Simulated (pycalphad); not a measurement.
Effect of Zn content in Al-Zn-Sn

Source of the numbers: pycalphad with the COST 507 light-alloy database (1999); pressure 1 atm. The database dates from 1999; later assessments differ in places, in temperatures and in the compounds included. Phase fractions are per mole of atoms.

```tsv
alloy	liquidus (K)	first solid	solidus (K)	phases at 420 K
Al-3.84Zn-0.65Sn (at.%)	915	fcc	479	fcc 0.99, bct (Sn) 0.01, hcp (Zn) 0.01
Al-7.68Zn-0.65Sn (at.%)	901	fcc	471	fcc 0.95, hcp (Zn) 0.05, bct (Sn) 0.01
Al-15.36Zn-0.65Sn (at.%)	876	fcc	471	fcc 0.87, hcp (Zn) 0.13, bct (Sn) 0.01
```
